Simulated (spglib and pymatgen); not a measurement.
Rb$_{2}$TlInF$_{6}$: cubic, a = 9.5250 Å, b = 9.5250 Å, c = 9.5250 Å, α = 90.00°, β = 90.00°, γ = 90.00°.

Question: Give the spacings of the planes (-1 3 1) and (2 -1 0) and the angle between them.

Answer: d(-1 3 1) = 2.872 Å, d(2 -1 0) = 4.260 Å, angle between normals 132.4°; both lie in the zone [1 2 -5].

Question: Give the spacings of the planes (332) and (2 -1 -1) and the angle between them.

Answer: d(332) = 2.031 Å, d(2 -1 -1) = 3.889 Å, angle between normals 85.0°; both lie in the zone [-1 7 -9].

Question: Give the spacings of the planes (3 1 -1) and (3 -1 2) and the angle between them.

Answer: d(3 1 -1) = 2.872 Å, d(3 -1 2) = 2.546 Å, angle between normals 61.1°; both lie in the zone [1 -9 -6].

Structure: Materials Project mp-989532, relaxed with DFT. (spglib and pymatgen; tolerance 0.01 Å.)
